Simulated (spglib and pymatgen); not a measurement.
Film: Tb5Tl3, P6₃/mcm (No. 193), a = b = 9.0021 Å, c = 6.6928 Å, α = β = 90.00°, γ = 120.00°.

Substrate: MgO, Fm-3m (No. 225), a = b = c = 4.1940 Å, α = β = γ = 90.00°; face (001).

### Question
How well do low-index faces of Tb5Tl3 match MgO (001)? Give a small common cell within about 3 % in length and 1 % in angle.

### Answer
This is not unique; one that fits is lattice matching after Zur and McGill, cells up to 250 Å², about 3 % in length and 1 % in angle, strain as put on the film; geometry alone, chemistry at the interface ignored.

| film face | film meshes | substrate meshes | area (Å²) | side 1 (Å) | side 2 (Å) | angle (°) | strain 1 (%) | strain 2 (%) |
|---|---|---|---|---|---|---|---|---|
| (001) | none | – | – | – | – | – | – | – |
| (100) | 3 | 20 | 175.9 | 6.63 | 26.53 | 90.0 | -0.9 | -1.8 |
| (110) | none | – | – | – | – | – | – | – |
| (101) | 2 | 21 | 184.7 | 8.90 | 20.76 | 90.0 | -1.2 | +1.0 |

MgO: Structure: Materials Project mp-1265, relaxed with DFT.

Structure: Materials Project mp-30879, relaxed with DFT. Worked out with spglib and pymatgen to 0.01 Å.
